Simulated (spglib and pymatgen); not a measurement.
# Er(NiGe)$_{2}$ in I4/mmm

Space group I4/mmm (No. 139); a = b = 4.014 Å, c = 9.690 Å, α = β = γ = 90.00°

| atom | site | symmetry | x | y | z |
|---|---|---|---|---|---|
| Er | 2a | 4/mmm | 0.0000 | 0.0000 | 0.0000 |
| Ni | 4d | -4m2 | 0.0000 | 0.5000 | 0.2500 |
| Ge | 4e | 4mm | 0.0000 | 0.0000 | 0.3718 |

Question: Do the factor-group analysis of the Γ-point phonons.

Answer: Point group 4/mmm, 5 atoms in the primitive cell, 15 modes. Γ = A1g + B1g + 2Eg + 3A2u + 3Eu. Acoustic: A2u + Eu. IR active: 2A2u + 2Eu. Raman active: A1g + B1g + 2Eg. Silent: none. (Labels as in phonopy's character tables, standard setting.)

Question: Which tensor components does the point group allow?

Answer: 
| Quantity | Value |
|---|---|
| Point group | 4/mmm |
| Centre of inversion | yes |
| Chiral (Sohncke) group | no |
| Spontaneous polarisation | forbidden |
| Dielectric tensor | 2 independent; non-zero ε11, ε22, ε33 |
| Piezoelectric tensor | all zero |
| Elastic tensor | 6 independent; non-zero C11, C12, C13, C22, C23, C33, C44, C55, C66 |

(Cartesian frame: a along x, b in the xy plane; Voigt indices.)

Coordinates from mp-4865 of the Materials Project (computed, not measured). Worked out with spglib and pymatgen to 0.01 Å.
